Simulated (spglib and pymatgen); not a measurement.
Space group C2/m (No. 12); a = 12.0123 Å, b = 5.4374 Å, c = 11.9779 Å, α = γ = 90.00°, β = 110.84°

```csv
atom,site,symmetry,x,y,z
La,4i,m,0.3734,0.0000,0.1562
La,4i,m,0.1463,0.0000,0.3219
La,4i,m,0.1385,0.0000,0.6177
La,2a,2/m,0.0000,0.0000,0.0000
Os,4i,m,0.1420,0.5000,0.1411
Os,4i,m,0.0659,0.5000,0.4280
C,4i,m,0.6144,0.0000,0.2901
C,4i,m,0.0793,0.0000,0.8203
C,4i,m,0.3930,0.0000,0.3882
C,4i,m,0.3031,0.5000,0.1448
C,2b,2/m,0.0000,0.5000,0.0000
```

Task: What layers does a cut along (010) meet, and what is the surface unit cell?

Result: Surface mesh 11.978 Å × 12.012 Å, angle 110.8°, area 134.46 Å². The stacking repeats (up to a lateral shift) every 2.719 Å. Layers (atoms within 0.1 Å grouped), per mesh:

```json
[
 {"layer": "1", "height (Å)": "0.00", "atoms": "C9 La7 Os4", "gap to next (Å)": "2.72"}
]
```

Coordinates from mp-570292 of the Materials Project (computed, not measured). By spglib and pymatgen, symprec 0.01 Å.
